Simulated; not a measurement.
The pair A = AsH3 (SMILES [AsH3]) (first 4 atoms), B = C3H6 (SMILES C=CC); geometry from B3LYP-D3(BJ)/def2-TZVP.
(charge 0, multiplicity 1):
```xyz
13

As    -0.13606    -0.10629     0.23013
H     -1.49708     0.57036     0.32009
H      0.04113     0.30688    -1.23119
H      0.58694     1.13624     0.73293
C     -1.03406     0.74914     3.68745
C     -0.24635    -0.31536     3.77626
C      1.24729    -0.27951     3.82711
H     -0.62705     1.75337     3.64441
H     -2.11182     0.65645     3.65169
H     -0.70112    -1.30185     3.81101
H      1.67761    -0.84764     2.99749
H      1.62408     0.74285     3.77501
H      1.61878    -0.73679     4.74856
```

Correlated levels freeze the cores. Filled d and f shells under p-block atoms count as core. MP2 and its Hartree–Fock in aug-cc-pVTZ are density fitted.

Run with an electronic-structure code (Gaussian orbitals).

The counterpoise-corrected interaction energy is E(AB) − E(A in the pair's basis) − E(B in the pair's basis). Total energies (hartree):

```json
[
 {"level": "HF/aug-cc-pVDZ", "AB": "-2352.9856511", "A in the pair's basis": "-2235.9005979", "B in the pair's basis": "-117.0869634"},
 {"level": "MP2/aug-cc-pVDZ", "AB": "-2353.5555205", "A in the pair's basis": "-2236.0324739", "B in the pair's basis": "-117.5200686"},
 {"level": "HF/aug-cc-pVTZ", "AB": "-2353.0891823", "A in the pair's basis": "-2235.9736091", "B in the pair's basis": "-117.1175392"},
 {"level": "MP2/aug-cc-pVTZ", "AB": "-2353.7717602", "A in the pair's basis": "-2236.1342517", "B in the pair's basis": "-117.6340087"},
 {"level": "CCSD(T)/aug-cc-pVDZ", "AB": "-2353.6453352", "A in the pair's basis": "-2236.0651394", "B in the pair's basis": "-117.5778694"}
]
```

Problem. Work out the counterpoise-corrected interaction energy at the basis-set limit: extrapolate the MP2 correlation part as X⁻³, take Hartree–Fock from the larger set, and add the CCSD(T) − MP2 difference of aug-cc-pVDZ.

Solution. 
1. Differences (1 hartree = 627.509 kcal/mol): HF/aug-cc-pVDZ 1.199; MP2/aug-cc-pVDZ -1.869; HF/aug-cc-pVTZ 1.234; MP2/aug-cc-pVTZ -2.196; CCSD(T)/aug-cc-pVDZ -1.460.
2. Correlation parts, MP2 less HF: -3.067 in aug-cc-pVDZ (X = 2), -3.430 in aug-cc-pVTZ (X = 3).
3. Limit (3³·(-3.430) − 2³·(-3.067))/(3³ − 2³) = -3.582; with HF/aug-cc-pVTZ it gives -2.349.
4. CCSD(T) less MP2 in aug-cc-pVDZ: 0.409.
Result: -1.94 kcal/mol, against -1.87 at MP2/aug-cc-pVDZ. It is an estimate of this method's limit, not of the exact value.

The program is a code for electronic structure.
